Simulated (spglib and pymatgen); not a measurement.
Cs$_{2}$HgCl$_{4}$: orthorhombic, a = 9.9479 Å, b = 7.5734 Å, c = 13.6724 Å, α = 90.00°, β = 90.00°, γ = 90.00°.

### Question
Give the spacings of the planes (322) and (1 3 -1) and the angle between them.

### Answer
d(322) = 2.344 Å, d(1 3 -1) = 2.409 Å, angle between normals 45.5°; both lie in the zone [-8 5 7].

### Question
Compute d for (102) and (3 0 -1) and their interplanar angle.

### Answer
d(102) = 5.634 Å, d(3 0 -1) = 3.223 Å, angle between normals 69.1°; both lie in the zone [010].

### Question
Give the spacings of the planes (302) and (1 2 -2) and the angle between them.

### Answer
d(302) = 2.984 Å, d(1 2 -2) = 3.143 Å, angle between normals 85.2°; both lie in the zone [-2 4 3].

Structure: Materials Project mp-1192761, relaxed with DFT. Analysis: spglib and pymatgen, 0.01 Å.
